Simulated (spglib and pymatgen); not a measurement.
```cif
data_Pd5Sr
_chemical_formula_sum 'Sr1 Pd5'
_space_group_name_H-M_alt 'P6/mmm'
_space_group_IT_number 191
_space_group_name_Hall '-P 6 2'
_cell_length_a 5.42731
_cell_length_b 5.42731
_cell_length_c 4.38327
_cell_angle_alpha 90.000
_cell_angle_beta 90.000
_cell_angle_gamma 120.000
loop_
_atom_site_label
_atom_site_type_symbol
_atom_site_symmetry_multiplicity
_atom_site_Wyckoff_symbol
_atom_site_fract_x
_atom_site_fract_y
_atom_site_fract_z
_atom_site_occupancy
Sr1 Sr 1 a 0.00000 0.00000 0.00000 1
Pd1 Pd 2 c 0.33333 0.66667 0.00000 1
Pd2 Pd 3 g 0.50000 0.50000 0.50000 1
```

Which lines does a powder of this crystal give with Cu Kα radiation (λ = 1.54184 Å)?

Simulated powder pattern, Cu Kα, λ = 1.54184 Å (kinematic, ideal powder, no thermal factors, no anomalous dispersion; the 30 strongest lines at most, above 1 %, up to 2θ = 90°):

```
2θ (°)  I/Imax (%)         hkl
------  ----------  ----------
18.88           33  (1 0 -1 0)
27.83           11  (1 0 -1 1)
33.01           18  (1 1 -2 0)
38.30           29  (2 0 -2 0)
39.04          100  (1 1 -2 1)
41.19           33      (0002)
43.70           50  (2 0 -2 1)
45.67          6.1  (1 0 -1 2)
51.44          4.2  (2 1 -3 0)
53.76          8.6  (1 1 -2 2)
55.84          3.1  (2 1 -3 1)
57.50           17  (2 0 -2 2)
58.95          3.2  (3 0 -3 0)
63.01           23  (3 0 -3 1)
67.92          3.4  (2 1 -3 2)
69.25           20  (2 2 -4 0)
72.51          1.4  (3 1 -4 0)
73.63           14  (1 1 -2 3)
74.44          3.2  (3 0 -3 2)
76.19          1.2  (3 1 -4 1)
76.82          8.6  (2 0 -2 3)
82.00          2.9  (4 0 -4 0)
83.86           24  (2 2 -4 2)
85.57          6.6  (4 0 -4 1)
86.96          1.7  (3 1 -4 2)
89.42          3.5      (0004)
```

Structure: Materials Project mp-1260, relaxed with DFT. Analysis: spglib and pymatgen, 0.01 Å.
